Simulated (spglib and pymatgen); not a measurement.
# NbSn$_{2}$: one structure

Space group Fddd, origin choice 1 (No. 70); a = 5.698 Å, b = 9.930 Å, c = 19.213 Å, α = β = γ = 90.00°

```
atom  site  symmetry       x       y       z
----  ----  --------  ------  ------  ------
Nb     16g       ..2  0.0000  0.0000  0.1269
Sn     16f       .2.  0.0000  0.1682  0.0000
Sn     16g       ..2  0.0000  0.0000  0.4171
```

Task: Which reflections appear in the electron diffraction pattern down [210]?

Result: one of each Friedel pair, out to 0.62 1/Å (kinematic intensities, thin crystal, no double diffraction; above 0.5 % of the strongest):

```csv
hkl,g (1/Å),d (Å),I (%)
004,0.208,4.803,22
008,0.416,2.402,100
2 -4 6,0.619,1.616,51
2 -4 -6,0.619,1.616,51
0 0 12,0.625,1.601,33
```

Coordinates from mp-1046 of the Materials Project (computed, not measured). (spglib and pymatgen; tolerance 0.01 Å.)
